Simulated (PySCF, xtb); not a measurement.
C2HF4, SMILES C([C](F)F)(F)F, multiplicity 2. Atoms are numbered in the order given.

```xyz
7

F      1.1917    -1.3457    -0.3697
C      0.7102    -0.1194    -0.3601
F      1.3755     0.6639     0.4563
C     -0.7850    -0.0408    -0.2655
F     -1.1967    -0.3358     0.9889
F     -1.1819     1.2083    -0.5509
H     -1.2488    -0.7549    -0.9673
```
Charge 0, spin multiplicity 2.

The structure is a stationary point at PBE0-D3(BJ)/def2-SVP. The isomer is the one that the SMILES or the coordinates give; other isomers of the formula were not compared. Other conformers were not sampled.

These are IEF-PCM-M06-2X/def2-SVP in PySCF values and carry that method's errors.

The values are the electrostatic part of the solvation free energy, E(continuum) − E(gas) at the gas-phase geometry, in a cavity of scaled van der Waals radii (PySCF's table); cavitation and dispersion terms are not included. The dipole moment in vacuum is 1.61 D.

Task: Estimate the values in water (ε = 78.36), ethanol (ε = 24.85), dichloromethane (ε = 8.93). (The exact figures need the calculation; the answer reports its results.)

Result: 
```csv
solvent,ε,ΔG(elec) (kcal/mol),dipole (D)
water,78.36,-2.9,1.96
ethanol,24.85,-2.8,1.95
dichloromethane,8.93,-2.5,1.90
```

For comparison, GFN2-xTB/ALPB(water) (xtb, at the GFN2-xTB geometry, all terms of that model) gives -0.4 kcal/mol.
